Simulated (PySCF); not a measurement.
Gas-phase reaction: 2 SnO₂ + 2 N₂ → Sn₂O₂ + 2 N₂O

Computed with PySCF (xtb for GFN2) and rigid-rotor harmonic-oscillator thermochemistry at 1 bar. † marks an energy on the PBE0/def2-TZVP geometry and frequencies; other levels use their own. CCSD(T) freezes the core. All species are closed-shell singlets. Sn: scalar-relativistic def2 core potential, no spin-orbit coupling. SnO₂, Sn₂O₂: computed as isolated molecules; such fragments, hydroxides, amides, oligomers or adducts are transient or little studied in the gas. CCSD(T) isn't extrapolated to the basis-set limit; its ΔH°(298 K) is -222.2 kJ in def2-SVP and -136.1 kJ in def2-TZVPP. The harmonic model lacks anharmonicity and excited electronic states, which grow with temperature; levels with a mode under 35 cm⁻¹ are left out. Warning, large T1 diagnostic: SnO₂ (CCSD(T)/def2-SVP†).

ΔH° and ΔS° at 298 K: CCSD(T)/def2-SVP† -222 kJ, -142 J/K; GFN2-xTB -677 kJ, -148 J/K; HF/def2-TZVP† -187 kJ, -142 J/K.

With the heat capacities included, give log10 K (1 bar) at 600, 800, 1000, 1600, 1800 K from CCSD(T)/def2-SVP†, GFN2-xTB, HF/def2-TZVP†.


```tsv
T (K)	CCSD(T)/def2-SVP†	GFN2-xTB	HF/def2-TZVP†
600	11.8	51.1	8.7
800	6.9	36.4	4.6
1000	4.0	27.5	2.1
1600	-0.4	14.2	-1.5
1800	-1.2	11.8	-2.2
```
